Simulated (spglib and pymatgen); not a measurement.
```cif
data_C4B4Sm2
_chemical_formula_sum 'Sm2 B4 C4'
_space_group_name_H-M_alt 'P4/mbm'
_space_group_IT_number 127
_space_group_name_Hall '-P 4 2ab'
_cell_length_a 5.36209
_cell_length_b 5.36209
_cell_length_c 3.73551
_cell_angle_alpha 90.000
_cell_angle_beta 90.000
_cell_angle_gamma 90.000
loop_
_atom_site_label
_atom_site_type_symbol
_atom_site_symmetry_multiplicity
_atom_site_Wyckoff_symbol
_atom_site_fract_x
_atom_site_fract_y
_atom_site_fract_z
_atom_site_occupancy
Sm1 Sm 2 a 0.00000 0.00000 0.00000 1
B1 B 4 h 0.13716 0.36284 0.50000 1
C1 C 4 h 0.33849 0.16151 0.50000 1
```

Question: Which lines does a powder of this crystal give with Cu Kα radiation (λ = 1.54184 Å)?

Answer: Simulated powder pattern, Cu Kα, λ = 1.54184 Å (kinematic, ideal powder, no thermal factors, no anomalous dispersion; the 30 strongest lines at most, above 1 %, up to 2θ = 90°):

| 2θ (°) | d (Å) | I/Imax (%) | hkl |
|---|---|---|---|
| 23.46 | 3.792 | 85 | (110) |
| 23.82 | 3.736 | 25 | (001) |
| 33.42 | 2.681 | 36 | (200) |
| 33.68 | 2.661 | 100 | (111) |
| 41.46 | 2.178 | 55 | (201) |
| 47.99 | 1.896 | 16 | (220) |
| 48.76 | 1.868 | 11 | (002) |
| 54.08 | 1.696 | 27 | (310) |
| 54.26 | 1.691 | 21 | (221) |
| 54.79 | 1.675 | 18 | (112) |
| 59.91 | 1.544 | 26 | (311) |
| 60.40 | 1.533 | 14 | (202) |
| 70.21 | 1.341 | 3.6 | (400) |
| 70.82 | 1.331 | 10 | (222) |
| 75.18 | 1.264 | 2.9 | (330) |
| 75.32 | 1.262 | 11 | (401) |
| 75.77 | 1.255 | 19 | (312) |
| 76.51 | 1.245 | 1.3 | (003) |
| 80.03 | 1.199 | 7.5 | (420) |
| 80.17 | 1.197 | 9.4 | (331) |
| 81.33 | 1.183 | 7.6 | (113) |
| 84.95 | 1.142 | 11 | (421) |
| 86.10 | 1.129 | 6.6 | (203) |

The structure is the DFT-relaxed one (GGA, GGA+U or r2SCAN) of Materials Project entry mp-6916. By spglib and pymatgen, symprec 0.01 Å.
